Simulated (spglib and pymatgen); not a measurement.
# ScB4Os3: a form to analyse

Given:

```cif
data_B8Os6Sc2
_chemical_formula_sum 'Sc2 B8 Os6'
_space_group_name_H-M_alt 'P 1'
_space_group_IT_number 1
_cell_length_a 6.10783
_cell_length_b 6.10783
_cell_length_c 9.87022
_cell_angle_alpha 90.000
_cell_angle_beta 90.000
_cell_angle_gamma 151.953
loop_
_space_group_symop_operation_xyz
  'x, y, z'
loop_
_atom_site_label
_atom_site_type_symbol
_atom_site_fract_x
_atom_site_fract_y
_atom_site_fract_z
_atom_site_occupancy
Sc1 Sc 0.50000 0.50000 0.00000 1
Sc2 Sc 0.50000 0.50000 0.50000 1
B1 B 0.37085 0.62915 0.25000 1
B2 B 0.62915 0.37085 0.75000 1
B3 B 0.64953 0.35047 0.25000 1
B4 B 0.35047 0.64953 0.75000 1
B5 B 0.84369 0.15631 0.89126 1
B6 B 0.15631 0.84369 0.10874 1
B7 B 0.15631 0.84369 0.39126 1
B8 B 0.84369 0.15631 0.60874 1
Os1 Os 0.79824 0.20176 0.10831 1
Os2 Os 0.20176 0.79824 0.89169 1
Os3 Os 0.20176 0.79824 0.60831 1
Os4 Os 0.79824 0.20176 0.39169 1
Os5 Os 0.98886 0.01114 0.75000 1
Os6 Os 0.01114 0.98886 0.25000 1
```

**Question.** What is the symmetry of this crystal? Give space group, standard cell and sites.

**Answer.** Orthorhombic, point group mmm, Pearson symbol oS32; the primitive cell holds 16 atoms. Sites, in one of the equivalent choices of origin:

Space group Cmcm (No. 63); a = 2.9601 Å, b = 11.8516 Å, c = 9.8702 Å, α = β = γ = 90.00°

```tsv
atom	site	symmetry	x	y	z
Sc	4b	2/m..	0.0000	0.5000	0.0000
B	4c	m2m	0.0000	0.3709	0.2500
B	4c	m2m	0.0000	0.6495	0.2500
B	8f	m..	0.0000	0.1563	0.1087
Os	8f	m..	0.0000	0.2018	0.6083
Os	4c	m2m	0.0000	0.0111	0.2500
```

Coordinates from mp-10504 of the Materials Project (computed, not measured). (spglib and pymatgen; tolerance 0.01 Å.)
